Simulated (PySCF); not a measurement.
Gas-phase reaction: SiH2Cl2 + SiCl2 ⇌ 2 SiHCl2

Energies from PySCF (xtb for GFN2), thermal terms from the rigid-rotor harmonic-oscillator model, ideal gas at 1 bar. † marks an energy on the PBE0/def2-TZVP geometry and frequencies; other levels use their own. MP2 and CCSD(T) freeze the core. 6-31G* has spherical d functions here. Open shells (unrestricted): SiHCl2 (multiplicity 2); the rest are closed-shell singlets. GFN2 has no spin-polarisation term. B3LYP is the form with VWN-RPA correlation. SiHCl2: computed as isolated molecules; such fragments, hydroxides, amides, oligomers or adducts are transient or little studied in the gas. MP2 isn't extrapolated to the basis-set limit. CCSD(T) isn't extrapolated to the basis-set limit.

| level | ΔH°(298 K), kJ |
|---|---|
| B3LYP/6-31G* | ? |
| CCSD(T)/def2-SVP† | 181 |
| GFN2-xTB | 208 |
| HF/6-31G* | 115 |
| MP2/def2-SVP† | ? |
| MP2/def2-TZVPP† | ? |
| PBE0/def2-TZVP | ? |
| r2SCAN/def2-TZVP† | 140 |

Task: Some entries are withheld; supply them.

Result: 
- B3LYP/6-31G*, ΔH°(298 K), kJ: 172
- MP2/def2-SVP†, ΔH°(298 K), kJ: 170
- MP2/def2-TZVPP†, ΔH°(298 K), kJ: 175
- PBE0/def2-TZVP, ΔH°(298 K), kJ: 155
